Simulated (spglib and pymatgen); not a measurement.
```cif
data_Cr2Rh4Se8
_chemical_formula_sum 'Cr2 Rh4 Se8'
_space_group_name_H-M_alt 'C2/m'
_space_group_IT_number 12
_space_group_name_Hall '-C 2y'
_cell_length_a 12.72504
_cell_length_b 3.72037
_cell_length_c 6.57067
_cell_angle_alpha 90.000
_cell_angle_beta 119.602
_cell_angle_gamma 90.000
loop_
_space_group_symop_operation_xyz
  'x, y, z'
  '-x, -y, -z'
  '-x, y, -z'
  'x, -y, z'
  'x+1/2, y+1/2, z'
  '-x+1/2, -y+1/2, -z'
  '-x+1/2, y+1/2, -z'
  'x+1/2, -y+1/2, z'
loop_
_atom_site_label
_atom_site_type_symbol
_atom_site_symmetry_multiplicity
_atom_site_Wyckoff_symbol
_atom_site_fract_x
_atom_site_fract_y
_atom_site_fract_z
_atom_site_occupancy
Cr1 Cr 2 a 0.00000 0.00000 0.00000 1
Rh1 Rh 4 i 0.26016 0.00000 0.27547 1
Se1 Se 4 i 0.36731 0.00000 0.02843 1
Se2 Se 4 i 0.12795 0.00000 0.45724 1
```

Problem. What layers does a cut along (110) meet, and what is the surface unit cell?

Solution. Surface mesh 6.571 Å × 6.629 Å, angle 118.3°, area 38.35 Å². The stacking repeats (up to a lateral shift) every 3.526 Å. Layers (atoms within 0.1 Å grouped), per mesh:

| layer | height (Å) | atoms | gap to next (Å) |
|---|---|---|---|
| 1 | 0.00 | Se | 0.38 |
| 2 | 0.38 | Rh | 0.47 |
| 3 | 0.84 | Se | 0.45 |
| 4 | 1.30 | Cr | 0.45 |
| 5 | 1.75 | Se | 0.47 |
| 6 | 2.21 | Rh | 0.38 |
| 7 | 2.59 | Se | 0.94 |

Structure: Materials Project mp-1077996, relaxed with DFT. By spglib and pymatgen, symprec 0.01 Å.
